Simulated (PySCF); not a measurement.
Gas-phase reaction: In(CH₃)₃ + CH₄ = InH + 4 CH₃

Energies from PySCF, thermal terms from the rigid-rotor harmonic-oscillator model, ideal gas at 1 bar. † marks an energy on the PBE0/def2-TZVP geometry and frequencies; other levels use their own. MP2 freezes the core. Open shells (unrestricted): CH₃ (multiplicity 2); the rest are closed-shell singlets. In: scalar-relativistic def2 core potential, no spin-orbit coupling. Methyl groups turn as free rotors in In(CH₃)₃. InH: computed as isolated molecules; such fragments, hydroxides, amides, oligomers or adducts are transient or little studied in the gas. MP2 isn't extrapolated to the basis-set limit; its ΔH°(298 K) is 789.8 kJ in def2-SVP and 825.2 kJ in def2-TZVPP. The harmonic model lacks anharmonicity and excited electronic states, which grow with temperature; levels with a mode under 35 cm⁻¹ are left out. Soft modes under 120 cm⁻¹ make the harmonic entropy rough for In(CH₃)₃.

| level | ΔE electronic, kJ | ΔH°(298 K), kJ | ΔS°(298 K), J/K | ΔG°(2500 K), kJ |
|---|---|---|---|---|
| BLYP/def2-TZVP† | 745 | 691 | 429 | -391 |
| MP2/def2-SVP† | 844 | 790 | 429 | -292 |
| PBE/def2-TZVP† | 826 | 772 | 429 | -310 |
| PBE0/def2-SVP† | 820 | 766 | 429 | -316 |
| PBE0/def2-TZVP | 814 | 760 | 429 | -322 |
| r2SCAN/def2-TZVP† | 777 | 722 | 429 | -359 |
ΔH° is lowest at BLYP/def2-TZVP† and highest at MP2/def2-SVP†. No reference value is set beside these.
